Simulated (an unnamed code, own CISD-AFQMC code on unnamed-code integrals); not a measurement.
C2H2S, SMILES `C#CS` (charge 0, multiplicity 1).

Cartesian coordinates (Å):
```xyz
5

C      1.2407     0.1044    -0.1834
C      0.0833    -0.1928    -0.3270
S     -1.4889    -0.7399    -0.5486
H      2.2605     0.3798    -0.0544
H     -2.0956     0.4486    -0.3741
```
Charge 0, spin multiplicity 1.

Frozen-core energies in cc-pVTZ from the unnamed code at a geometry from PBE0-D3(BJ)/def2-TZVP; the HF reference has <S^2> = 0.00 and the T1 diagnostic is 0.013.

```
level    energy (Ha)
-------  -----------
HF        -474.39674
MP2       -474.87571
CCSD      -474.89849
CCSD(T)   -474.92482
```

### Question
Estimate the energies of CCSDT, phaseless AFQMC, CISD trial (own CISD-AFQMC code on the unnamed code integrals; ±0.40 mHa) and CCSDT(Q), and give each level's difference from CCSDT(Q).

### Answer

```json
[
 {"level": "MP2", "energy (Ha)": "-474.87571", "difference from CCSDT(Q) (mHa)": "51.34"},
 {"level": "CCSD", "energy (Ha)": "-474.89849", "difference from CCSDT(Q) (mHa)": "28.55"},
 {"level": "CCSD(T)", "energy (Ha)": "-474.92482", "difference from CCSDT(Q) (mHa)": "2.23"},
 {"level": "CCSDT", "energy (Ha)": "-474.92512", "difference from CCSDT(Q) (mHa)": "1.93"},
 {"level": "phaseless AFQMC, CISD trial (own CISD-AFQMC code on the unnamed code integrals; ±0.40 mHa)", "energy (Ha)": "-474.92614", "difference from CCSDT(Q) (mHa)": "0.90"},
 {"level": "CCSDT(Q)", "energy (Ha)": "-474.92704", "difference from CCSDT(Q) (mHa)": "0.00"}
]
```
